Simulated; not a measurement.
Defect migration in LiAl3 (Pm-3m): Al vacancy, neutral cell. Computed with PBE, PAW (plane waves to 420 eV).

Cell of 32 host sites held at the relaxed PBE lattice; a 2×2×2 k-point mesh shifted by half a step; Fermi-Dirac width 0.10 eV, spin-restricted; finite-size errors left in. No zero-point or tunnelling terms. The host's phase is taken as given; its stability against other phases was not computed. Forms of the defect that were not tried may lie lower. The order of the sites in energy changes with the mesh.

Barriers: single points on a 4×4×4 k-point mesh shifted by half a step at the bands' geometries (they differ from the bands' own by up to 0.10 eV, and are uncertain by about as much).

The step: Li moves across to the other sublattice, leaving an antisite beside a new vacancy. Atoms about the jump, Cartesian Å from the middle of the jump, before and after:

| atom | x0 | y0 | z0 | x1 | y1 | z1 |
|---|---|---|---|---|---|---|
| Li1 | -0.95 | -0.95 | 0.00 | 0.95 | 0.95 | 0.00 |
| Al2 | -0.97 | 0.99 | -2.00 | -0.99 | 0.97 | -1.99 |
| Al3 | -0.98 | 0.99 | 2.00 | -1.00 | 0.97 | 1.99 |
| Al4 | 1.00 | -0.98 | 2.00 | 0.97 | -1.00 | 1.99 |
| Al5 | 1.00 | -0.98 | -2.00 | 0.97 | -1.00 | -1.99 |
| Al6 | -3.03 | 0.99 | 0.00 | -2.99 | 0.96 | 0.00 |
| Al7 | 1.00 | -3.03 | 0.00 | 0.97 | -2.99 | 0.00 |
| Li8 | -0.96 | 2.94 | 0.00 | -0.99 | 2.99 | 0.00 |
| Li9 | 2.95 | -0.96 | 0.00 | 2.99 | -0.99 | 0.00 |

### Question
Give the saddle-point geometry and the barrier.

### Answer

| atom | x | y | z |
|---|---|---|---|
| Li1 | -0.07 | -0.08 | -0.01 |
| Al2 | -1.02 | 1.03 | -2.15 |
| Al3 | -1.03 | 1.03 | 2.13 |
| Al4 | 1.03 | -1.03 | 2.13 |
| Al5 | 1.03 | -1.03 | -2.14 |
| Al6 | -2.96 | 0.97 | -0.01 |
| Al7 | 0.98 | -2.97 | -0.01 |
| Li8 | -0.96 | 2.92 | -0.01 |
| Li9 | 2.93 | -0.96 | -0.01 |
It lies 0.42 eV above the start and 0.42 eV above the end. The saddle point's order was not checked, and it lies on a symmetry element of the cell, where a band can be held.
